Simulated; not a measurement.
Output of an unnamed-code run (abridged):

```
WARN output.stress: scf.convergence.dr2_threshold = 1e-7 eV (the SCF's general default) is looser than the 1e-9 eV advised for a printed stress (1e-10 eV for …
WARN output.stress: scf.exx.energy_threshold = 1e-6 eV is looser than the 1e-7 eV advised for a stress under a hybrid functional (1e-8 eV for each atom of the …
WARN dft: RAYON_NUM_THREADS=1 ignored (pool sized by the plan → 1); use --threads N
Pseudopotentials: kind: paw
Pseudopotential: Rb, paw, valence charge 9
Pseudopotential: Y, paw, valence charge 11
Pseudopotential: F, paw, valence charge 7
davidson cushion auto → on  (no smearing: the cushion is to keep the highest requested band from converging to the state above it …
Crystal: 10 atoms, lattice volume = 233.332 Å³
Basis set: ecut = 420.4159175005146 eV, 4573 PW (Γ), exchange–correlation on 96×96×96 points (8 copies of the dense FFT grid, shifted against one another)
Bands: 50, of which v1, the nominal top of the filled ones, is band 40 counted from 1 (39 counted from 0)
Symmetry: 48 space group operations
Space group: Fm-3m (ITA 225), of the structure as read, at distance tolerance 6.2e-5 Å
k-points: 4 of 27
PAW frozen core: Rb, regenerated for the run's functional, and the local potential with it
PAW frozen core: Y, regenerated for the run's functional, and the local potential with it
PAW frozen core: F, regenerated for the run's functional, and the local potential with it
Initial density: superposition of atomic densities (neutral atoms: chi_scale 0, normalization atom), corrected by the library's trained network
Initial wavefunctions: pseudopotential atomic-orbital guess
Eigensolver: davidson
Functional: x = pbe(κ = 0.804, μ = 0.2195149727645171), c = pbe(β = 0.06672455060314922), warm-up for x = pbe(κ = 0.804, μ = 0.2195149727645171) + 0.25 (exact − pbe) at short range (hse, ω = 0.20786987370883472 Å⁻¹), c = pbe(β = [...]
   [... inner SCF lines left out ...]
SCF 1 stopped early in 3 iterations: F = -18516.933387 eV  dr2 = 1.31e-5
Functional: x = pbe(κ = 0.804, μ = 0.2195149727645171) + 0.25 (exact − pbe) at short range (hse, ω = 0.20786987370883472 Å⁻¹), c = pbe(β = 0.06672455060314922); HSE06 as pw.x's `hse` composes it (authors' and Libxc's form: `xc: wpbeh`)
Exchange kernel: α = 0.2500, screened, ω = 0.2079 Å⁻¹, Wigner–Seitz truncation, v(0) = 1044.9740 eV·Å³, q-mesh 3×3×3, nearest image of the exchange supercell L = 20.73 Å, pair-density grid 30×30×30, without the augmentation charges, whose exchange [...]
SCF 2 stopped early in 7 iterations: F = -18525.841196 eV  dr2 = 2.51e-6
hybrid outer 1: dexx = +2.510e-2 eV, tail = 2.97e-5 eV
Exchange kernel: α = 0.2500, screened, ω = 0.2079 Å⁻¹, Wigner–Seitz truncation, v(0) = 1044.9740 eV·Å³, q-mesh 3×3×3, nearest image of the exchange supercell L = 20.73 Å, pair-density grid 30×30×30, without the augmentation charges, whose exchange [...]
SCF 3 converged in 4 iterations: F = -18525.841670 eV  dr2 = 6.29e-10
hybrid outer 2: dexx = +8.337e-7 eV, tail = 1.71e-8 eV, Δε = 1.07e-3 eV (about 2.50e-5 eV left of the loop's levels), ΔF = 6.14e-3 eV/Å (tail 6.85e-4)
hybrid SCF converged: 2 outer / 11 inner (+3 warm-up), last move |dexx| = 8.34e-7 eV, tail = 1.71e-8 eV
Stability not checked (fock_operator)
Free energy (F): -18525.841670 eV
Frozen-core exchange: fock
Harris-Foulkes:  -18525.841670 eV  (|F-HF|=1.31e-10)
Internal energy: -18525.841670 eV  (E = F + TS)
E sigma→0 (E₀):  -18525.841670 eV
Fermi energy:    -1.047690 eV
--- Per-component energies (eV) ---
  E_band       = -813.956839
  E_kinetic    = 2134.150780
  E_local      = -6814.697351  (includes V_loc(G=0)·N_el)
  E_nonlocal   = 997.595739
  E_hartree    = 2413.846843
  E_xc         = -840.480565
  E_vxc        = -978.024993  (∫ρ·V_xc dr)
  E_exx        = -247.141899  (= α·E_x^exact, valence–valence)
  E_paw        = -11853.482262  (= ΣΔE_a)
  E_vpaw       = -486.404462  (= ΣTr[D̂ρ^β])
  E_aug_tail   = 0.012332  (compensation charges beyond the density's cutoff)
  E_ewald      = -4313.976197
  E_core_change = -1.669089  (= ΣΔE_core)
  E_smearing   = -0.000000  (= −TS)
  E_closure    = -0.000001  (closes the sum)
  Σ components = -18525.841670   (vs F -18525.841670, Δ=0.00e0)
--- Forces (eV/Å), atoms counted from 1 ---
  atom   1  Rb     0.00000000    -0.00000000     0.00000000
  atom   2  Rb     0.00000000     0.00000000    -0.00000000
  atom   3  Rb    -0.00000000     0.00000000    -0.00000000
  atom   4  Y     -0.00000000     0.00000000    -0.00000000
  atom   5  F     -0.56705181    -0.00000000     0.00000000
  atom   6  F      0.56705181     0.00000000     0.00000000
  atom   7  F      0.00000000    -0.56705181    -0.00000000
  atom   8  F     -0.00000000     0.56705181    -0.00000000
  atom   9  F      0.00000000     0.00000000    -0.56705181
  atom  10  F      0.00000000     0.00000000     0.56705181
  max |Σ_I F_I| component: 2.22e-16 eV/Å
--- Stress (GPa, compression-positive) ---
       -2.139535       0.000000       0.000000
        0.000000      -2.139535      -0.000000
        0.000000       0.000000      -2.139535
  P = ⅓ Tr σ = -2.1395 GPa (-21.395 kbar)
  The stress holds the Pulay correction. Without it, at fixed plane waves, as pw.x and ABINIT print it: P = -2.2887 GPa
--- Band table (eV) ---
  k-point 0: bands = ["-41.0381", "-25.7646", "-25.7561", "-23.9032", "-22.2777", "-22.2777", "-22.2777", "-21.6152", "-21.6152", "-21.5788", "-18.9408", "-18.9408", "-18.9408", "-8.7000", "-8.7000", "-8.7000", "-8.6448", "-8.6448", "-8.6448", [...]
  k-point 1: bands = ["-41.0381", "-25.7621", "-25.7578", "-23.9089", "-22.2721", "-22.2721", "-22.2356", "-21.6259", "-21.6242", "-21.6242", "-18.9360", "-18.9360", "-18.9311", "-8.6816", "-8.6816", "-8.6669", "-8.6531", "-8.6531", "-8.6351", [...]
  k-point 2: bands = ["-41.0381", "-25.7620", "-25.7577", "-23.9053", "-22.2786", "-22.2786", "-22.2599", "-21.6334", "-21.6146", "-21.5840", "-18.9406", "-18.9406", "-18.9340", "-8.6921", "-8.6921", "-8.6635", "-8.6368", "-8.6322", "-8.6322", [...]
  k-point 3: bands = ["-41.0381", "-25.7597", "-25.7597", "-23.9073", "-22.2781", "-22.2726", "-22.2484", "-21.6380", "-21.6239", "-21.5920", "-18.9403", "-18.9359", "-18.9326", "-8.6788", "-8.6782", "-8.6647", "-8.6462", "-8.6378", "-8.6221", [...]
```

The structure:

```xyz
10
Lattice="0.0000 4.8863 4.8863 4.8863 0.0000 4.8863 4.8863 4.8863 0.0000" Properties=species:S:1:pos:R:3 pbc="T T T"
Rb     7.3295     7.3295     7.3295
Rb     2.4432     2.4432     2.4432
Rb     4.8863     4.8863     4.8863
Y      0.0000     0.0000     0.0000
F      2.2087     4.8863     4.8863
F      7.5639     4.8863     4.8863
F      4.8863     2.2087     4.8863
F      4.8863     7.5639     4.8863
F      4.8863     4.8863     2.2087
F      4.8863     4.8863     7.5639
```

Problem. What input produced this log?

Solution. Other spellings and defaults could give the same log, and not every line can be read from it. The input that was run (DFT, HSE06, plane waves, default PAW files made with PBE):

Input for the unnamed code:
```yaml
crystal:
  lattice:
    - [0.000000, 4.886318, 4.886318]
    - [4.886318, 0.000000, 4.886318]
    - [4.886318, 4.886318, 0.000000]
  atoms:
    - { symbol: Rb, position: [0.750000, 0.750000, 0.750000] }
    - { symbol: Rb, position: [0.250000, 0.250000, 0.250000] }
    - { symbol: Rb, position: [0.500000, 0.500000, 0.500000] }
    - { symbol: Y, position: [0.000000, 0.000000, 0.000000] }
    - { symbol: F, position: [0.773990, 0.226010, 0.226010] }
    - { symbol: F, position: [0.226010, 0.773990, 0.773990] }
    - { symbol: F, position: [0.226010, 0.773990, 0.226010] }
    - { symbol: F, position: [0.773990, 0.226010, 0.773990] }
    - { symbol: F, position: [0.226010, 0.226010, 0.773990] }
    - { symbol: F, position: [0.773990, 0.773990, 0.226010] }
basis:
  ecutwfc: 30.9 Ry
kpoints:
  mp_grid: { grid: [3, 3, 3] }
hamiltonian:
  xc: hse06
  pseudopotentials: { kind: paw }
scf:
  occupations: { method: fixed }
output:
  forces: true
  eigenvalues: true
  stress: true
```

The starting cell comes from a database of computed structures (which also holds hypothetical and non-ambient phases and stackings), without a prior relaxation at this level. Its lattice was rescaled by a random factor within 2.5 % of one. The unnamed code's pressure includes its estimate of the finite-basis (Pulay) stress.

The unnamed code is a program for electronic structure.
